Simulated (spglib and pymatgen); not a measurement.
```cif
data_Hg8Rb4
_chemical_formula_sum 'Rb4 Hg8'
_space_group_name_H-M_alt 'Imma'
_space_group_IT_number 74
_space_group_name_Hall '-I 2b 2'
_cell_length_a 5.40662
_cell_length_b 8.45719
_cell_length_c 9.21951
_cell_angle_alpha 90.000
_cell_angle_beta 90.000
_cell_angle_gamma 90.000
loop_
_atom_site_label
_atom_site_type_symbol
_atom_site_symmetry_multiplicity
_atom_site_Wyckoff_symbol
_atom_site_fract_x
_atom_site_fract_y
_atom_site_fract_z
_atom_site_occupancy
Rb1 Rb 4 e 0.00000 0.25000 0.05195 1
Hg1 Hg 8 h 0.00000 0.06222 0.66448 1
```

**Question.** List the strongest reflections for Fe Kα radiation (λ = 1.93735 Å).

**Answer.** Simulated powder pattern, Fe Kα, λ = 1.93735 Å (kinematic, ideal powder, no thermal factors, no anomalous dispersion; the 30 strongest lines at most, above 1 %, up to 2θ = 90°):

```csv
2θ (°),d (Å),I/Imax (%),hkl
17.88,6.232,41,(011)
23.98,4.664,30,(101)
24.26,4.610,14,(002)
26.49,4.229,31,(020)
34.79,3.240,59,(112)
36.02,3.133,80,(121)
36.22,3.116,32,(022)
42.00,2.703,61,(200)
42.12,2.696,61,(031)
42.52,2.672,100,(103)
45.98,2.480,8.6,(211)
50.34,2.278,12,(220)
50.79,2.259,34,(123)
52.31,2.197,42,(132)
56.64,2.042,19,(222)
57.19,2.024,6.9,(024)
60.99,1.909,43,(231)
65.05,1.802,7.5,(015)
69.73,1.694,38,(134)
71.22,1.664,10,(051)
72.08,1.646,7.9,(312)
72.83,1.632,11,(321)
73.44,1.620,6.9,(224)
77.09,1.555,20,(303)
78.96,1.524,26,(152)
80.50,1.499,8.6,(215)
83.19,1.459,9.4,(323)
84.25,1.444,8.0,(026)
84.39,1.442,12,(332)
86.26,1.417,13,(251)
```

Structure: Materials Project mp-9827, relaxed with DFT. Worked out with spglib and pymatgen to 0.01 Å.
